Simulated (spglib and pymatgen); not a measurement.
# Eu2ZnP2: one structure

The cell below is in an arbitrary setting: basis, origin, orientation and order of atoms are not standard.

```
CELL_PARAMETERS angstrom
     -2.07364     7.89334     7.24462
      0.00000    15.78667     7.24462
      2.07364     7.89334    -7.24462
ATOMIC_POSITIONS crystal
  Eu 0.35719 0.86594 0.91577
  Eu 0.78595 0.36594 0.34453
  Eu 0.85897 0.53406 0.41755
  Eu 0.94793 0.03406 0.50651
  P  0.55821 0.06824 0.11679
  P  0.38110 0.63853 0.93968
  P  0.18033 0.56824 0.73891
  P  0.21686 0.13853 0.77544
  Zn 0.87569 0.71736 0.43427
  Zn 0.56461 0.21736 0.12319
```

Reduce this cell to its standard setting and name the space group.

Orthorhombic, point group mm2, Pearson symbol oS20; the primitive cell holds 10 atoms. Sites, in one of the equivalent choices of origin:

Space group Cmc2₁ (No. 36); a = 4.147 Å, b = 15.787 Å, c = 7.245 Å, α = β = γ = 90.00°

| atom | site | symmetry | x | y | z |
|---|---|---|---|---|---|
| Eu | 4a | m.. | 0.0000 | 0.2945 | 0.4666 |
| Eu | 4a | m.. | 0.0000 | 0.5356 | 0.2984 |
| Zn | 4a | m.. | 0.0000 | 0.0945 | 0.6499 |
| P | 4a | m.. | 0.0000 | 0.0611 | 0.0008 |
| P | 4a | m.. | 0.0000 | 0.3321 | 0.0710 |

Structure: Materials Project mp-1078980, relaxed with DFT. Worked out with spglib and pymatgen to 0.01 Å.
